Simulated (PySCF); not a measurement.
Gas-phase reaction: 4 BH + 3 Cl2 ⇌ 2 BH2Cl + 2 BCl2

Method: PySCF energies (xtb for GFN2) plus ideal-gas RRHO corrections (1 bar). † marks an energy on the PBE0/def2-TZVP geometry and frequencies; other levels use their own. Open shells (unrestricted): BCl2 (multiplicity 2); the rest are closed-shell singlets. GFN2 has no spin-polarisation term. BH2Cl: computed as isolated molecules; such fragments, hydroxides, amides, oligomers or adducts are transient or little studied in the gas. The harmonic model lacks anharmonicity and excited electronic states, which grow with temperature; levels with a mode under 35 cm⁻¹ are left out.

ΔH° and ΔS° at 298 K: BLYP/def2-TZVP† -1993 kJ, -346 J/K; GFN2-xTB -2010 kJ, -344 J/K; PBE/def2-SVP -2230 kJ, -350 J/K; LDA/def2-TZVP† -2264 kJ, -346 J/K.

Question: With the heat capacities included, give log10 K (1 bar) at 500, 800, 1800, 2000, 2500 K from BLYP/def2-TZVP†, GFN2-xTB, PBE/def2-SVP, LDA/def2-TZVP†.

Answer: 
```
T (K)  BLYP/def2-TZVP†  GFN2-xTB  PBE/def2-SVP  LDA/def2-TZVP†
-----  ---------------  --------  ------------  --------------
500              189.9     191.8         214.4           218.2
800              111.5     112.8         126.8           129.2
1800              39.0      39.8          45.6            46.8
2000              33.2      34.0          39.2            40.3
2500              22.8      23.6          27.6            28.5
```
